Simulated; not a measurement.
Bond stretch in SMILES C=CC (C₃H₆). The C1–C5 bond (C1 also carries H, H, H; C5 carries C, H) is stretched with both fragments frozen at the PBE0/def2-TZVP optimised geometry.

Level of theory: SC NEVPT2 on CASSCF(2,2)/cc-pVTZ, frozen core run with an electronic-structure code.

The batch members p0 to p20 hold the bond at 1.19, 1.26, 1.35, 1.42, 1.44, 1.49, 1.54, 1.59, 1.62, 1.73, 1.85, 2.02, 2.25, 2.45, 2.68, 2.97, 3.24, 3.63, 4.07, 4.45, 5.25 Å.

Input:

Input for the program:
```yaml
# input.yaml
basis:
  gaussian: { orbitals: cc-pvtz }
correlation:
  method: sc_nevpt2
  electrons: outside_noble_gas
  active_space:
    shells:
      - { l: p, orbitals: [pz], shell: 2, site: 0 }
      - { l: p, orbitals: [pz], shell: 2, site: 4 }
    window: { electrons: 2, orbitals: 2 }
scf:
  omitted_lower_state_checks: [cluster_reference, increment]
batch:
  members: [p0.yaml, p1.yaml, p2.yaml, p3.yaml, p4.yaml, p5.yaml, p6.yaml, p7.yaml, p8.yaml, p9.yaml, p10.yaml, p11.yaml, p12.yaml, p13.yaml, p14.yaml, p15.yaml, p16.yaml, p17.yaml, p18.yaml, p19.yaml, p20.yaml]

# p10.yaml, one of the 21 members of this batch
crystal:
  periodic: [false, false, false]
  atoms:
    - { symbol: C, position_ang: [0.0, 0.0, 0.0] }
    - { symbol: H, position_ang: [0.0, 1.01579114, -0.39973354] }
    - { symbol: H, position_ang: [0.87737602, -0.52376539, -0.39249903] }
    - { symbol: H, position_ang: [-0.87737897, -0.52376081, -0.39249862] }
    - { symbol: C, position_ang: [0.0, 0.0, 1.85] }
    - { symbol: C, position_ang: [0.00023807, 1.0836585, 2.61338975] }
    - { symbol: H, position_ang: [-0.00003227, -0.97715745, 2.32975026] }
    - { symbol: H, position_ang: [0.00028644, 1.01623005, 3.69503414] }
    - { symbol: H, position_ang: [0.00030993, 2.08017749, 2.18190046] }
total_charge: 0
magnetization:
  spin_polarized: false
```

Lines of the output on each member:

```
Member 1: Total energy: -3199.22658018 eV, -117.5694083080 hartree
Member 1: Checks for a lower state left out: starts, cluster_reference, orbital_swaps, neighbouring_geometries, increment
Member 0: Total energy: -3197.96575670 eV, -117.5230738995 hartree
Member 0: Checks for a lower state left out: starts, cluster_reference, orbital_swaps, neighbouring_geometries, increment
Member 2: Total energy: -3200.14807219 eV, -117.6032725147 hartree
Member 2: Checks for a lower state left out: starts, cluster_reference, orbital_swaps, neighbouring_geometries, increment
Member 3: Total energy: -3200.48885440 eV, -117.6157960299 hartree
Member 3: Checks for a lower state left out: starts, cluster_reference, orbital_swaps, neighbouring_geometries, increment
Member 5: Total energy: -3200.60422228 eV, -117.6200357215 hartree
Member 5: Checks for a lower state left out: starts, cluster_reference, orbital_swaps, neighbouring_geometries, increment
Member 4: Total energy: -3200.54148670 eV, -117.6177302312 hartree
Member 4: Checks for a lower state left out: starts, cluster_reference, orbital_swaps, neighbouring_geometries, increment
Member 7: Total energy: -3200.50667587 eV, -117.6164509568 hartree
Member 7: Checks for a lower state left out: starts, cluster_reference, orbital_swaps, neighbouring_geometries, increment
Member 6: Total energy: -3200.58643934 eV, -117.6193822105 hartree
Member 6: Checks for a lower state left out: starts, cluster_reference, orbital_swaps, neighbouring_geometries, increment
Member 8: Total energy: -3200.43533939 eV, -117.6138293897 hartree
Member 8: Checks for a lower state left out: starts, cluster_reference, orbital_swaps, neighbouring_geometries, increment
Member 9: Total energy: -3200.06833347 eV, -117.6003421707 hartree
Member 9: Checks for a lower state left out: starts, cluster_reference, orbital_swaps, neighbouring_geometries, increment
Member 11: Total energy: -3198.77636600 eV, -117.5528632421 hartree
Member 11: Checks for a lower state left out: starts, cluster_reference, orbital_swaps, neighbouring_geometries, increment
Member 10: Total energy: -3199.55805329 eV, -117.5815897201 hartree
Member 10: Checks for a lower state left out: starts, cluster_reference, orbital_swaps, neighbouring_geometries, increment
Member 12: Total energy: -3197.78019166 eV, -117.5162545104 hartree
Member 12: Checks for a lower state left out: starts, cluster_reference, orbital_swaps, neighbouring_geometries, increment
Member 13: Total energy: -3197.05677632 eV, -117.4896694867 hartree
Member 13: Checks for a lower state left out: starts, cluster_reference, orbital_swaps, neighbouring_geometries, increment
Member 14: Total energy: -3196.42423164 eV, -117.4664238986 hartree
Member 14: Checks for a lower state left out: starts, cluster_reference, orbital_swaps, neighbouring_geometries, increment
Member 15: Total energy: -3195.91120961 eV, -117.4475706867 hartree
Member 15: Checks for a lower state left out: starts, cluster_reference, orbital_swaps, neighbouring_geometries, increment
Member 17: Total energy: -3195.48240802 eV, -117.4318125188 hartree
Member 17: Checks for a lower state left out: starts, cluster_reference, orbital_swaps, increment
Member 16: Total energy: -3195.64994630 eV, -117.4379694372 hartree
Member 16: Checks for a lower state left out: starts, cluster_reference, orbital_swaps, neighbouring_geometries, increment
Member 19: Total energy: -3195.40603359 eV, -117.4290058103 hartree
Member 19: Checks for a lower state left out: starts, cluster_reference, orbital_swaps, increment
Member 18: Total energy: -3195.42177818 eV, -117.4295844135 hartree
Member 18: Checks for a lower state left out: starts, cluster_reference, orbital_swaps, increment
Member 20: Total energy: -3195.39832802 eV, -117.4287226361 hartree
Member 20: Checks for a lower state left out: starts, cluster_reference, orbital_swaps, increment
```
